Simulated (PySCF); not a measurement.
Gas-phase reaction: 2 H₃SiSiCl₃ + 2 H₂O₂ ⇌ 2 SiCl₃OH + 4 H₂ + Si₂O₂

Computed with PySCF (xtb for GFN2) and rigid-rotor harmonic-oscillator thermochemistry at 1 bar. † marks an energy on the PBE0/def2-TZVP geometry and frequencies; other levels use their own. MP2 freezes the core. 6-31G* has spherical d functions here. All species are closed-shell singlets. B3LYP is the form with VWN-RPA correlation. H₃SiSiCl₃, SiCl₃OH, Si₂O₂: computed as isolated molecules; such fragments, hydroxides, amides, oligomers or adducts are transient or little studied in the gas. MP2 isn't extrapolated to the basis-set limit. Warning, point group unlike the PBE0 one: H₂O₂ (GFN2-xTB).

```json
[
 {"level": "B3LYP/6-31G*", "ΔH°(298 K), kJ": "-822"},
 {"level": "BLYP/def2-TZVP†", "ΔH°(298 K), kJ": "-876"},
 {"level": "GFN2-xTB", "ΔH°(298 K), kJ": "(withheld)"},
 {"level": "HF/6-31G*", "ΔH°(298 K), kJ": "(withheld)"},
 {"level": "HF/def2-TZVP†", "ΔH°(298 K), kJ": "-925"},
 {"level": "MP2/def2-SVP†", "ΔH°(298 K), kJ": "(withheld)"},
 {"level": "PBE0/def2-SVP†", "ΔH°(298 K), kJ": "-717"}
]
```

**Question.** What belongs in the gaps?

**Answer.** 
- GFN2-xTB, ΔH°(298 K), kJ: -587
- HF/6-31G*, ΔH°(298 K), kJ: -853
- MP2/def2-SVP†, ΔH°(298 K), kJ: -850
